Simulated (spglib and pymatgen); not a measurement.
K$_{5}$Te$_{3}$ in I4/m

Space group I4/m (No. 87); a = b = 13.7700 Å, c = 6.4325 Å, α = β = γ = 90.00°

```json
[
 {"atom": "K", "site": "4d", "symmetry": "-4..", "x": "0.0000", "y": "0.5000", "z": "0.2500"},
 {"atom": "K", "site": "8h", "symmetry": "m..", "x": "0.2811", "y": "0.4118", "z": "0.0000"},
 {"atom": "K", "site": "8h", "symmetry": "m..", "x": "0.0913", "y": "0.2244", "z": "0.0000"},
 {"atom": "Te", "site": "8h", "symmetry": "m..", "x": "0.3449", "y": "0.1562", "z": "0.0000"},
 {"atom": "Te", "site": "4e", "symmetry": "4..", "x": "0.0000", "y": "0.0000", "z": "0.2203"}
]
```

In the conventional cell, repeated periodically, the Te atom at (0.0000, 0.0000, 0.2203) of the first cell is replaced by Sc; no atom relaxes.

Problem. What space group results, and how do the sites split?

Solution. Tetragonal, point group 4 (order 4, from 8), Pearson symbol tP32. Geometry alone; nothing is said of energy. Sites in one of the equivalent settings:

Space group P4 (No. 75); a = b = 13.770 Å, c = 6.432 Å, α = β = γ = 90.00°

| atom | site | symmetry | x | y | z |
|---|---|---|---|---|---|
| K | 2c | 2.. | 0.0000 | 0.5000 | 0.2500 |
| K | 2c | 2.. | 0.0000 | 0.5000 | 0.7500 |
| K | 4d | 1 | 0.2811 | 0.4118 | 0.0000 |
| K | 4d | 1 | 0.2189 | 0.0882 | 0.5000 |
| K | 4d | 1 | 0.0913 | 0.2244 | 0.0000 |
| K | 4d | 1 | 0.4087 | 0.2756 | 0.5000 |
| Te | 4d | 1 | 0.1551 | 0.3438 | 0.5000 |
| Te | 4d | 1 | 0.3449 | 0.1562 | 0.0000 |
| Te | 1a | 4.. | 0.0000 | 0.0000 | 0.7797 |
| Sc | 1a | 4.. | 0.0000 | 0.0000 | 0.2203 |
| Te | 1b | 4.. | 0.5000 | 0.5000 | 0.2797 |
| Te | 1b | 4.. | 0.5000 | 0.5000 | 0.7203 |

Structure: Materials Project mp-644, relaxed with DFT. Analysis: spglib and pymatgen, 0.01 Å.
